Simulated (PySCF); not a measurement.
Gas-phase reaction: 5 SiHF + 4 HF → Si₂H₆ + 3 SiHF₃

Computed with PySCF and rigid-rotor harmonic-oscillator thermochemistry at 1 bar. † marks an energy on the PBE0/def2-TZVP geometry and frequencies; other levels use their own. CCSD(T) freezes the core. 6-31G* has spherical d functions here. All species are closed-shell singlets. B3LYP is the form with VWN-RPA correlation. SiHF: computed as isolated molecules; such fragments, hydroxides, amides, oligomers or adducts are transient or little studied in the gas. CCSD(T) isn't extrapolated to the basis-set limit.

B3LYP/6-31G* gives ΔH°(298 K) = -1755 kJ.

Problem. What do LDA/def2-TZVP†, ωB97X-V/def2-TZVP†, CCSD(T)/def2-SVP† give?

Solution. LDA/def2-TZVP†: -1775 kJ; ωB97X-V/def2-TZVP†: -1727 kJ; CCSD(T)/def2-SVP†: -1565 kJ. For scale, ΔH°(298 K) is -1755 kJ at this level, -1644 kJ at ωB97M-V/def2-TZVP†, and runs from -1792 to -1527 kJ over the 19 levels computed († marks an energy on the PBE0/def2-TZVP geometry).
